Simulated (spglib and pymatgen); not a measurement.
Simulated powder pattern, Cu Kα1, λ = 1.54056 Å (kinematic, ideal powder, no thermal factors, no anomalous dispersion; the 14 strongest lines at most, above 1 %, up to 2θ = 90°):

| 2θ (°) | I/Imax (%) |
|---|---|
| 28.86 | 22 |
| 29.32 | 31 |
| 32.15 | 50 |
| 32.29 | 74 |
| 34.83 | 100 |
| 35.15 | 22 |
| 35.89 | 35 |
| 36.01 | 27 |
| 41.38 | 70 |
| 54.54 | 16 |
| 55.07 | 27 |
| 55.39 | 16 |
| 59.78 | 17 |
| 69.83 | 24 |

Q: Which structure gives this pattern?
A) DyVSb3, Pbcm (No. 57), a = 12.7536 Å, b = 6.1514 Å, c = 6.1828 Å, α = β = γ = 90.00°
B) DyVB4, Pbam (No. 55), a = 6.0000 Å, b = 11.6153 Å, c = 3.4366 Å, α = β = γ = 90.00°
C) Dy(NiSb)2, P4/nmm, origin choice 1 (No. 129), a = b = 4.4077 Å, c = 9.9013 Å, α = β = γ = 90.00°
D) V2Cu3Sb4, P6₃/mmc (No. 194), a = b = 8.5666 Å, c = 5.3203 Å, α = β = 90.00°, γ = 120.00°

A: A, DyVSb3, Pbcm (No. 57), a = 12.7536 Å, b = 6.1514 Å, c = 6.1828 Å, α = β = γ = 90.00°

Other candidates: DyVB4, DFT-relaxed, Materials Project mp-1191899; Dy(NiSb)2, DFT-relaxed, Materials Project mp-1080718; V2Cu3Sb4, DFT-relaxed, Materials Project mp-1188322.

Coordinates from mp-1181506 of the Materials Project (computed, not measured). (spglib and pymatgen; tolerance 0.01 Å.)
